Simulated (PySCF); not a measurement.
Method: PySCF with TPSSh-D3(BJ)/def2-TZVP // PBE-D3(BJ)/def2-SVP. Isolated molecules, 0 K electronic values unless said otherwise. One relaxed conformer stands for a flexible species; it need not be the lowest. 

Reference species: [Zr(N(CH3)2)2(Br)2] (neutral, multiplicity 1).

```yaml
coordination_number: 6
mean_distance_from_the_central_atom_to_its_bonded_neighbours: 2.496 Å
```

Changed species: [Zr(N(CH3)2)3(Br)] (1 of 4 N(CH3)2 replaced by Br; the reference has 2 of 4 N(CH3)2 replaced by Br).

Problem. Predict the effect on the coordination number and mean distance from the central atom to its bonded neighbours.

Solution. the coordination number rises by 1, to 7; the mean distance from the central atom to its bonded neighbours hardly moves.
